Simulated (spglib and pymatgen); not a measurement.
```
ZrCu5
1.0
    0.00000     3.41154     3.41154
    3.41154     0.00000     3.41154
    3.41154     3.41154     0.00000
Zr Cu
1 5
Direct
  0.00000   0.00000   0.00000
  0.25000   0.25000   0.25000
  0.12767   0.62411   0.62411
  0.62411   0.12767   0.62411
  0.62411   0.62411   0.12767
  0.62411   0.62411   0.62411
```

Q: Find the space group, the conventional cell and the occupied Wyckoff positions.

A: Cubic, point group -43m, Pearson symbol cF24; the primitive cell holds 6 atoms. Sites, in one of the equivalent choices of origin:

Space group F-43m (No. 216); a = 6.8231 Å, b = 6.8231 Å, c = 6.8231 Å, α = 90.00°, β = 90.00°, γ = 90.00°

| atom | site | symmetry | x | y | z |
|---|---|---|---|---|---|
| Zr | 4a | -43m | 0.0000 | 0.0000 | 0.0000 |
| Cu | 4d | -43m | 0.7500 | 0.7500 | 0.7500 |
| Cu | 16e | .3m | 0.3759 | 0.3759 | 0.3759 |

Structure: Materials Project mp-30603, relaxed with DFT. (spglib and pymatgen; tolerance 0.01 Å.)
